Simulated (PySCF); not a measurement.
Gas-phase reaction: WF4NH + NF3 = WF6 + HF + N2

Computed with PySCF and rigid-rotor harmonic-oscillator thermochemistry at 1 bar. † marks an energy on the PBE0/def2-TZVP geometry and frequencies. CCSD(T) freezes the core. All species are closed-shell singlets. W: scalar-relativistic def2 core potential, no spin-orbit coupling. WF4NH: computed as isolated molecules; such fragments, hydroxides, amides, oligomers or adducts are transient or little studied in the gas. CCSD(T) isn't extrapolated to the basis-set limit. Warning, large T1 diagnostic: WF6 (CCSD(T)/def2-SVP†).

HF/def2-TZVP† gives ΔH°(298 K) = -814 kJ.

Question: What do PBE0/def2-QZVP†, r2SCAN/def2-TZVP†, CCSD(T)/def2-SVP† give?

Answer: PBE0/def2-QZVP†: -692 kJ; r2SCAN/def2-TZVP†: -698 kJ; CCSD(T)/def2-SVP†: -744 kJ. For scale, ΔH°(298 K) is -814 kJ at this level, -718 kJ at ωB97M-V/def2-TZVP†, and runs from -814 to -615 kJ over the 17 levels computed.
